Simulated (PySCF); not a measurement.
Gas-phase reaction: 2 H2SiNH = 2 N + SiH2 + SiH4

Energies from PySCF (xtb for GFN2), thermal terms from the rigid-rotor harmonic-oscillator model, ideal gas at 1 bar. † marks an energy on the PBE0/def2-TZVP geometry and frequencies; other levels use their own. Open shells (unrestricted): N (multiplicity 4); the rest are closed-shell singlets. GFN2 has no spin-polarisation term. H2SiNH: computed as isolated molecules; such fragments, hydroxides, amides, oligomers or adducts are transient or little studied in the gas.

PBE0/def2-QZVP† gives ΔH°(298 K) = 921 kJ.

### Question
What do PBE/def2-SVP, PBE0/def2-TZVP, GFN2-xTB give?

### Answer
PBE/def2-SVP: 977 kJ; PBE0/def2-TZVP: 908 kJ; GFN2-xTB: 1788 kJ. For scale, ΔH°(298 K) is 921 kJ at this level, 907 kJ at ωB97M-V/def2-TZVP†, and runs from 244 to 1788 kJ over the 20 levels computed.
